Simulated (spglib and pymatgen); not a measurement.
# K₂LiErCl₆ structure problem

A powder of K₂LiErCl₆ is cubic.

Simulated powder pattern, Cu Kα, λ = 1.54184 Å (kinematic, ideal powder, no thermal factors, no anomalous dispersion; the 18 strongest lines at most, above 1 %, up to 2θ = 90°):

| 2θ (°) | I/Imax (%) |
|---|---|
| 14.84 | 100 |
| 17.15 | 59 |
| 24.35 | 63 |
| 28.63 | 69 |
| 34.70 | 86 |
| 37.93 | 35 |
| 38.95 | 31 |
| 42.84 | 30 |
| 45.58 | 26 |
| 49.89 | 56 |
| 52.34 | 26 |
| 53.14 | 16 |
| 56.26 | 13 |
| 62.19 | 18 |
| 64.33 | 14 |
| 67.82 | 15 |
| 69.87 | 17 |
| 83.64 | 24 |

Q: Assign Miller indices and find the cell.

A: With 1/d² = (h² + k² + l²)/a², the values of sin²θ stand in the ratios 3 : 4 : 8 : 11 : 16 : 19 : 20 : 24 : 27 : 32 : 35 : 36 : 40 : 48 : 51 : 56 : 59 : 80. Centring F, a = 10.3412 Å, b = 10.3412 Å, c = 10.3412 Å, α = 90.00°, β = 90.00°, γ = 90.00°. Lines: 14.84° (111), 17.15° (200), 24.35° (220), 28.63° (311), 34.70° (400), 37.93° (331), 38.95° (420), 42.84° (422), 45.58° (511)+(333), 49.89° (440), 52.34° (531), 53.14° (442)+(600), 56.26° (620), 62.19° (444), 64.33° (711)+(551), 67.82° (642), 69.87° (731)+(553), 83.64° (840). The structure behind the pattern has space group Fm-3m (No. 225); the lines alone need not fix it.

Coordinates from mp-1111256 of the Materials Project (computed, not measured). Analysis: spglib and pymatgen, 0.01 Å.
